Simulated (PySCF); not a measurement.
Gas-phase reaction: Al + 4 NH₃ = AlH₃.NH₃ + 3 NH₂

Energies from PySCF, thermal terms from the rigid-rotor harmonic-oscillator model, ideal gas at 1 bar. † marks an energy on the PBE0/def2-TZVP geometry and frequencies. MP2 and CCSD(T) freeze the core. Open shells (unrestricted): Al (multiplicity 2, electronic degeneracy 6), NH₂ (multiplicity 2); the rest are closed-shell singlets. Spin-orbit splitting is ignored; it lowers the true energy and changes the entropy of Al. B3LYP is the form with VWN-RPA correlation. Adducts (AlH₃.NH₃) have no counterpoise correction, and HF, PBE, BLYP, B3LYP and PBE0 lack dispersion. AlH₃.NH₃: computed as isolated molecules; such fragments, hydroxides, amides, oligomers or adducts are transient or little studied in the gas. MP2 isn't extrapolated to the basis-set limit; its ΔH°(298 K) is 345.5 kJ in def2-SVP and 402.1 kJ in def2-TZVPP. CCSD(T) isn't extrapolated to the basis-set limit; its ΔH°(298 K) is 309.9 kJ in def2-SVP and 355.2 kJ in def2-TZVPP. The harmonic model lacks anharmonicity and excited electronic states, which grow with temperature; levels with a mode under 35 cm⁻¹ are left out.

ΔH° and ΔS° at 298 K: B3LYP/def2-TZVP† 348 kJ, -80 J/K; CCSD(T)/def2-SVP† 310 kJ, -80 J/K; M06-2X/def2-TZVP† 373 kJ, -80 J/K; MP2/def2-SVP† 346 kJ, -80 J/K.

Q: With the heat capacities included, give log10 K (1 bar) at 600, 800, 1200, 1800, 2000 K from B3LYP/def2-TZVP†, CCSD(T)/def2-SVP†, M06-2X/def2-TZVP†, MP2/def2-SVP†.

A: 
```tsv
T (K)	B3LYP/def2-TZVP†	CCSD(T)/def2-SVP†	M06-2X/def2-TZVP†	MP2/def2-SVP†
600	-34.3	-31.0	-36.5	-34.1
800	-26.5	-24.0	-28.2	-26.3
1200	-18.6	-16.9	-19.7	-18.5
1800	-13.1	-12.0	-13.8	-13.0
2000	-12.0	-11.0	-12.7	-11.9
```
